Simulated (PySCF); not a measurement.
The same groups moved round the core (benzothiophene cyano+boryl). Isolated molecules, 0 K electronic values unless said otherwise. One relaxed conformer stands for each flexible species; it need not be the lowest. Strings in code marks are SMILES.

Quantity: electronic energy of isomers of C9H6BNS relative to `Bc1cc2c(C#N)cccc2s1`, in eV.

Level 1: r2SCAN-D4/def2-TZVP // r2SCAN-D4/def2-SVP (PySCF)
Level 2: B3LYP/3-21G // r2SCAN-D4/def2-SVP (PySCF)
Level 3: BP86/6-31G* // r2SCAN-D4/def2-SVP (PySCF)
Level 4: PBE/6-31G* // r2SCAN-D4/def2-SVP (PySCF)

```csv
species,level 1,level 2,level 3,level 4
`Bc1c(C#N)ccc2ccsc12`,0.252,0.307,0.257,0.251
`Bc1cc(C#N)c2sccc2c1`,0.240,0.274,0.233,0.231
`Bc1cc2sccc2cc1C#N`,0.228,0.269,0.221,0.219
`Bc1cc2cccc(C#N)c2s1`,0.039,0.032,0.035,0.035
`Bc1cc(C#N)c2ccsc2c1`,0.173,0.213,0.165,0.164
`Bc1c(C#N)ccc2sccc12`,0.277,0.321,0.276,0.269
`Bc1cc2cc(C#N)ccc2s1`,0.016,0.001,0.003,0.006
`Bc1cc(C#N)cc2sccc12`,0.230,0.261,0.213,0.212
`Bc1ccc(C#N)c2ccsc12`,0.203,0.259,0.206,0.200
`Bc1cc2ccsc2cc1C#N`,0.247,0.287,0.241,0.239
`Bc1cc2ccc(C#N)cc2s1`,0.022,0.011,0.008,0.012
`Bc1c(C#N)sc2ccccc12`,0.184,0.160,0.174,0.167
```
